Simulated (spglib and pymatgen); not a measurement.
```cif
data_Ba3MgNb2O9
_chemical_formula_sum 'Ba3 Mg1 Nb2 O9'
_space_group_name_H-M_alt 'P-3m1'
_space_group_IT_number 164
_space_group_name_Hall '-P 3 2"'
_cell_length_a 5.86240
_cell_length_b 5.86240
_cell_length_c 7.19450
_cell_angle_alpha 90.000
_cell_angle_beta 90.000
_cell_angle_gamma 120.000
loop_
_atom_site_label
_atom_site_type_symbol
_atom_site_symmetry_multiplicity
_atom_site_Wyckoff_symbol
_atom_site_fract_x
_atom_site_fract_y
_atom_site_fract_z
_atom_site_occupancy
Ba1 Ba 1 a 0.00000 0.00000 0.00000 1
Ba2 Ba 2 d 0.66667 0.33333 0.33200 1
Mg1 Mg 1 b 0.00000 0.00000 0.50000 1
Nb1 Nb 2 d 0.33333 0.66667 0.17930 1
O1 O 6 i 0.17129 0.34258 0.32621 1
O2 O 3 e 0.00000 0.50000 0.00000 1
```

Problem. Which lines does a powder of this crystal give with neutron radiation (λ = 1.5401 Å)?

Solution. Simulated powder pattern, neutron, λ = 1.5401 Å (kinematic, ideal powder, no thermal factors, coherent scattering alone; the 30 strongest lines at most, above 1 %, up to 2θ = 90°):

```csv
2θ (°),d (Å),I/Imax (%),hkl
21.40,4.148,25,(1 0 -1 1)+(0 1 -1 1)
30.42,2.935,7.7,(0 1 -1 2)+(1 0 -1 2)
30.46,2.931,7.7,(1 1 -2 0)
37.46,2.398,13,(0003)
37.53,2.394,40,(0 2 -2 1)+(2 0 -2 1)
43.59,2.074,100,(2 0 -2 2)+(0 2 -2 2)
49.02,1.856,9.7,(1 1 -2 3)
49.08,1.854,10,(2 1 -3 1)+(1 2 -3 1)
54.03,1.695,2.6,(1 0 -1 4)+(0 1 -1 4)
54.11,1.693,5.5,(1 2 -3 2)+(2 1 -3 2)
54.13,1.692,2.7,(3 0 -3 0)
63.30,1.468,54,(0 2 -2 4)+(2 0 -2 4)
63.39,1.466,55,(2 2 -4 0)
67.59,1.384,2.8,(0 1 -1 5)+(1 0 -1 5)
67.69,1.383,6.0,(3 0 -3 3)+(0 3 -3 3)
67.73,1.382,6.2,(1 3 -4 1)+(3 1 -4 1)
71.86,1.312,4.1,(2 1 -3 4)+(1 2 -3 4)
71.93,1.311,3.8,(3 1 -4 2)+(1 3 -4 2)
75.93,1.252,13,(2 0 -2 5)+(0 2 -2 5)
76.02,1.251,26,(2 2 -4 3)
76.06,1.250,13,(4 0 -4 1)+(0 4 -4 1)
79.91,1.199,13,(0006)
80.09,1.197,40,(0 4 -4 2)+(4 0 -4 2)
83.97,1.151,5.2,(1 2 -3 5)+(2 1 -3 5)
84.09,1.150,5.5,(3 2 -5 1)+(2 3 -5 1)
87.87,1.110,2.6,(1 1 -2 6)
87.98,1.109,2.9,(1 3 -4 4)+(3 1 -4 4)
88.04,1.108,3.2,(2 3 -5 2)+(3 2 -5 2)
88.06,1.108,3.0,(4 1 -5 0)
```

Coordinates from mp-6474 of the Materials Project (computed, not measured). By spglib and pymatgen, symprec 0.01 Å.
